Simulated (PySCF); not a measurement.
Gas-phase reaction: 2 Ge3H8 + H2 → 3 Ge2H6

Energies from PySCF, thermal terms from the rigid-rotor harmonic-oscillator model, ideal gas at 1 bar. † marks an energy on the PBE0/def2-TZVP geometry and frequencies. CCSD(T) freezes the core. All species are closed-shell singlets. Ge: all electrons, no relativistic terms. CCSD(T) isn't extrapolated to the basis-set limit.

ωB97M-V/def2-TZVP† gives ΔH°(298 K) = 21 kJ.

Q: What do CCSD(T)/def2-SVP†, PBE/def2-TZVP†, M06-2X/def2-TZVP† give?

A: CCSD(T)/def2-SVP†: 10 kJ; PBE/def2-TZVP†: 24 kJ; M06-2X/def2-TZVP†: 29 kJ. For scale, ΔH°(298 K) is 21 kJ at this level, 19 kJ at ωB97X-V/def2-TZVP†, and runs from -5 to 34 kJ over the 18 levels computed.
